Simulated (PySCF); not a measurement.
Gas-phase reaction: 2 SnCl2 + 2 O ⇌ Sn2O2 + 4 Cl

Method: PySCF energies plus ideal-gas RRHO corrections (1 bar). † marks an energy on the PBE0/def2-TZVP geometry and frequencies. Open shells (unrestricted): O (multiplicity 3, electronic degeneracy 9), Cl (multiplicity 2, electronic degeneracy 6); the rest are closed-shell singlets. Spin-orbit splitting is ignored; it lowers the true energy and changes the entropy of O, Cl. B3LYP is the form with VWN-RPA correlation. Sn: scalar-relativistic def2 core potential, no spin-orbit coupling. Sn2O2: computed as isolated molecules; such fragments, hydroxides, amides, oligomers or adducts are transient or little studied in the gas. The harmonic model lacks anharmonicity and excited electronic states, which grow with temperature; levels with a mode under 35 cm⁻¹ are left out. Soft modes under 120 cm⁻¹ make the harmonic entropy rough for SnCl2.

ΔH° and ΔS° at 298 K: B3LYP/def2-TZVP† 166 kJ, 51 J/K; HF/def2-TZVP† 363 kJ, 51 J/K; PBE0/def2-SVP† 231 kJ, 51 J/K.

With the heat capacities included, give log10 K (1 bar) at 500, 600, 800, 2000, 2500 K from B3LYP/def2-TZVP†, HF/def2-TZVP†, PBE0/def2-SVP†.


```csv
T (K),B3LYP/def2-TZVP†,HF/def2-TZVP†,PBE0/def2-SVP†
500,-14.7,-35.2,-21.4
600,-11.8,-28.9,-17.4
800,-8.1,-21.0,-12.3
2000,-1.4,-6.5,-3.1
2500,-0.5,-4.6,-1.8
```
